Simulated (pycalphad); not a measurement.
## Phase fractions of Al-8.374Cu-3.573Mg (wt.%)

CALPHAD calculation (pycalphad, COST 507 light-alloy database (1999)), 1 atm. These are 1990s assessments: newer ones move some temperatures and phases. Phase fractions are per mole of atoms. Diffusion is slow at the low end, where real alloys seldom reach equilibrium.

```json
[
 {"T (K)": "900", "LIQUID": "1.000", "FCC_A1": "-", "SPHASE": "-", "ALCU_THETA": "-", "TAU": "-"},
 {"T (K)": "850", "LIQUID": "0.385", "FCC_A1": "0.615", "SPHASE": "-", "ALCU_THETA": "-", "TAU": "-"},
 {"T (K)": "800", "LIQUID": "0.169", "FCC_A1": "0.831", "SPHASE": "-", "ALCU_THETA": "-", "TAU": "-"},
 {"T (K)": "750", "LIQUID": "-", "FCC_A1": "0.923", "SPHASE": "0.068", "ALCU_THETA": "0.009", "TAU": "-"},
 {"T (K)": "700", "LIQUID": "-", "FCC_A1": "0.891", "SPHASE": "0.101", "ALCU_THETA": "0.008", "TAU": "-"},
 {"T (K)": "650", "LIQUID": "-", "FCC_A1": "0.873", "SPHASE": "0.123", "ALCU_THETA": "0.004", "TAU": "-"},
 {"T (K)": "600", "LIQUID": "-", "FCC_A1": "0.862", "SPHASE": "0.138", "ALCU_THETA": "-", "TAU": "-"},
 {"T (K)": "550", "LIQUID": "-", "FCC_A1": "0.856", "SPHASE": "0.144", "ALCU_THETA": "-", "TAU": "-"},
 {"T (K)": "500", "LIQUID": "-", "FCC_A1": "0.853", "SPHASE": "0.147", "ALCU_THETA": "-", "TAU": "-"},
 {"T (K)": "450", "LIQUID": "-", "FCC_A1": "0.851", "SPHASE": "0.149", "ALCU_THETA": "-", "TAU": "-"},
 {"T (K)": "400", "LIQUID": "-", "FCC_A1": "0.851", "SPHASE": "0.149", "ALCU_THETA": "-", "TAU": "trace"},
 {"T (K)": "350", "LIQUID": "-", "FCC_A1": "0.846", "SPHASE": "0.145", "ALCU_THETA": "-", "TAU": "0.009"}
]
```

Database names, with the compositions (at.%) that they take in these runs: SPHASE: Al 50 Cu 25 Mg 25; ALCU_THETA: Al 67 Cu 32; TAU: Al 49 Mg 39 Cu 11. FCC_A1 is fcc.
